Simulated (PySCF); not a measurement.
Gas-phase reaction: 2 CH3GeH3 + C4H10 (isobutane) ⇌ Ge2H6 + 2 C3H8

Method: PySCF energies plus ideal-gas RRHO corrections (1 bar). † marks an energy on the PBE0/def2-TZVP geometry and frequencies; other levels use their own. 6-31G* has spherical d functions here. All species are closed-shell singlets. B3LYP is the form with VWN-RPA correlation. Ge: all electrons, no relativistic terms. The harmonic model lacks anharmonicity and excited electronic states, which grow with temperature; levels with a mode under 35 cm⁻¹ are left out. Internal rotation in CH3GeH3, C4H10 (isobutane), Ge2H6, C3H8 is treated as a harmonic vibration of one conformer, which makes the entropy rough.

ΔH° and ΔS° at 298 K: B3LYP/6-31G* -24 kJ, 5 J/K; BLYP/def2-TZVP† -13 kJ, 5 J/K; HF/def2-TZVP† -7 kJ, 5 J/K; M06-2X/def2-TZVP† 6 kJ, 5 J/K; PBE/def2-TZVP† -13 kJ, 5 J/K; PBE0/def2-TZVP -11 kJ, 5 J/K.

**Question.** With the heat capacities included, give log10 K (1 bar) at 500, 600, 1400, 1800, 2000 K from B3LYP/6-31G*, BLYP/def2-TZVP†, HF/def2-TZVP†, M06-2X/def2-TZVP†, PBE/def2-TZVP†, PBE0/def2-TZVP.

**Answer.** 
```tsv
T (K)	B3LYP/6-31G*	BLYP/def2-TZVP†	HF/def2-TZVP†	M06-2X/def2-TZVP†	PBE/def2-TZVP†	PBE0/def2-TZVP
500	2.8	1.6	1.0	-0.4	1.6	1.4
600	2.3	1.4	0.9	-0.3	1.3	1.2
1400	1.0	0.5	0.3	-0.2	0.5	0.5
1800	0.7	0.4	0.2	-0.2	0.4	0.3
2000	0.6	0.3	0.2	-0.2	0.3	0.3
```
